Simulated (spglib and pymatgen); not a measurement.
# Ce2Ge5Ir3: one structure

The cell below is in an arbitrary setting: basis, origin, orientation and order of atoms are not standard.

```
CELL_PARAMETERS angstrom
    -10.26915    11.91200     0.00000
     -5.13458     5.95600     3.04772
      5.13458     5.95600    -3.04772
ATOMIC_POSITIONS crystal
  Ce 0.64320 0.23761 0.96669
  Ce 0.14320 0.50763 0.23671
  Ce 0.68904 0.69177 0.42085
  Ce 0.18904 0.96179 0.69087
  Ge 0.66612 0.09970 0.32878
  Ge 0.66612 0.37731 0.60639
  Ge 0.16612 0.82209 0.05117
  Ge 0.57706 0.03742 0.76650
  Ge 0.16612 0.09970 0.32878
  Ge 0.75518 0.35930 0.08838
  Ge 0.16612 0.37731 0.60639
  Ge 0.66612 0.82209 0.05117
  Ge 0.07706 0.84010 0.56918
  Ge 0.25518 0.16198 0.89106
  Ir 0.66612 0.59970 0.82878
  Ir 0.52574 0.63183 0.36091
  Ir 0.30650 0.56757 0.29665
  Ir 0.16612 0.59970 0.82878
  Ir 0.02574 0.34833 0.07741
  Ir 0.80650 0.85107 0.58015
```

Reduce this cell to its standard setting and name the space group.

Orthorhombic, point group mmm, Pearson symbol oI40; the primitive cell holds 20 atoms. Sites, in one of the equivalent choices of origin:

Space group Ibam (No. 72); a = 10.2691 Å, b = 11.9120 Å, c = 6.0954 Å, α = β = γ = 90.00°

```json
[
 {"atom": "Ce", "site": "8j", "symmetry": "..m", "x": "0.2729", "y": "0.1350", "z": "0.0000"},
 {"atom": "Ge", "site": "4b", "symmetry": "222", "x": "0.0000", "y": "0.5000", "z": "0.2500"},
 {"atom": "Ge", "site": "8g", "symmetry": ".2.", "x": "0.0000", "y": "0.2224", "z": "0.2500"},
 {"atom": "Ge", "site": "8j", "symmetry": "..m", "x": "0.3391", "y": "0.4013", "z": "0.0000"},
 {"atom": "Ir", "site": "4a", "symmetry": "222", "x": "0.0000", "y": "0.0000", "z": "0.2500"},
 {"atom": "Ir", "site": "8j", "symmetry": "..m", "x": "0.1096", "y": "0.3582", "z": "0.0000"}
]
```

The structure is the DFT-relaxed one (GGA, GGA+U or r2SCAN) of Materials Project entry mp-1188091. (spglib and pymatgen; tolerance 0.01 Å.)
